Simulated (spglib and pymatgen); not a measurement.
Film: BaRh2, Fd-3m, origin choice 1 (No. 227), a = b = c = 7.9148 Å, α = β = γ = 90.00°.

Substrate: CaF2, Fm-3m (No. 225), a = b = c = 5.5160 Å, α = β = γ = 90.00°; face (001).

**Question.** Find a small coincidence cell for low-index faces of BaRh2 on CaF2 (001), and its misfit.

**Answer.** This is not unique; one that fits is lattice matching after Zur and McGill, cells up to 250 Å², about 3 % in length and 1 % in angle, strain as put on the film; geometry alone, chemistry at the interface ignored.

```csv
film face,film meshes,substrate meshes,area (Å²),side 1 (Å),side 2 (Å),angle (°),strain 1 (%),strain 2 (%)
(001),1,2,30.4,5.52,5.52,90.0,-1.4,-1.4
(110),5,14,213.0,5.52,38.61,90.0,-1.4,-2.4
(111),5,9,136.9,5.52,24.97,83.7,-1.4,+2.4
(211),2,10,152.1,5.52,27.58,90.0,-1.4,+0.6
```

CaF2: Structure: Materials Project mp-2741, relaxed with DFT.

Coordinates from mp-568430 of the Materials Project (computed, not measured). Analysis: spglib and pymatgen, 0.01 Å.
